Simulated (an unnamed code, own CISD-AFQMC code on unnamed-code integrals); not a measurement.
HS2, SMILES `[S+]S` (triplet; the order of the spin states depends on the level) (charge 1, multiplicity 3). This triplet lies 0.40 eV above the relaxed singlet at the level composite: frozen-core CCSD(T) with HF/cc-pV5Z and the correlation energy extrapolated as X^-3 from cc-pVQZ and cc-pV5Z, plus phaseless AFQMC minus CCSD(T) in cc-pVTZ // B3LYP-D3(BJ)/def2-TZVP (unnamed code); other levels give the other order.

Cartesian coordinates (Å):
SMILES: [S+]S
```xyz
3

S      1.4105    -0.2462     0.0000
S     -0.3253     0.6903     0.0000
H     -1.0853    -0.4441     0.0000
```
Charge +1, spin multiplicity 3.

Frozen-core correlation energies in cc-pVDZ at a geometry from B3LYP-D3(BJ)/def2-TZVP, on an HF energy of -795.31336 Ha (<S^2> = 2.03). Wave-function levels are from the unnamed code, the walk from an own CISD-AFQMC code on the unnamed code integrals (time step 0.005/Ha, trial state from CCSD amplitudes, largest double 0.06).

| level | correlation energy (mHa) |
|---|---|
| MP2 | -227.9 |
| CCSD | -260.8 |
| CCSD(T) | -269.8 |
| CCSDT(Q) | -271.7 |

Q: What correlation energy does phaseless AFQMC give, and where does it lie among these levels?

A: -271.0 ± 0.4 mHa (one standard error). AFQMC minus each level: MP2 -43.0 mHa, CCSD -10.1 mHa, CCSD(T) -1.1 mHa, CCSDT(Q) +0.7 mHa.
